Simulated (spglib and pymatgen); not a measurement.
This cell was written in a non-standard basis with a shifted origin.

```cif
data_Cl4Sc4
_chemical_formula_sum 'Cl4 Sc4'
_space_group_name_H-M_alt 'P 1'
_space_group_IT_number 1
_cell_length_a 3.49483
_cell_length_b 19.92611
_cell_length_c 19.92610
_cell_angle_alpha 169.938
_cell_angle_beta 95.031
_cell_angle_gamma 90.000
loop_
_space_group_symop_operation_xyz
  'x, y, z'
loop_
_atom_site_label
_atom_site_type_symbol
_atom_site_fract_x
_atom_site_fract_y
_atom_site_fract_z
_atom_site_occupancy
Cl1 Cl 0.75083 0.32627 0.37242 1
Cl2 Cl 0.25083 0.82627 0.37242 1
Cl3 Cl 0.65329 0.42381 0.17735 1
Cl4 Cl 0.15329 0.92381 0.17735 1
Sc1 Sc 0.34747 0.72964 0.56569 1
Sc2 Sc 0.05666 0.02045 0.98407 1
Sc3 Sc 0.55666 0.52045 0.98407 1
Sc4 Sc 0.84747 0.22964 0.56569 1
```

Problem. What is the symmetry of this crystal? Give space group, standard cell and sites.

Solution. Trigonal, point group -3m, Pearson symbol hR4; the primitive cell holds 4 atoms. Sites, in one of the equivalent choices of origin:

Space group R-3m, hexagonal axes (No. 166); a = b = 3.495 Å, c = 29.736 Å, α = β = 90.00°, γ = 120.00°

```csv
atom,site,symmetry,x,y,z
Sc,6c,3m,0.0000,0.0000,0.2092
Cl,6c,3m,0.0000,0.0000,0.4025
```

The structure is the DFT-relaxed one (GGA, GGA+U or r2SCAN) of Materials Project entry mp-27507. Worked out with spglib and pymatgen to 0.01 Å.
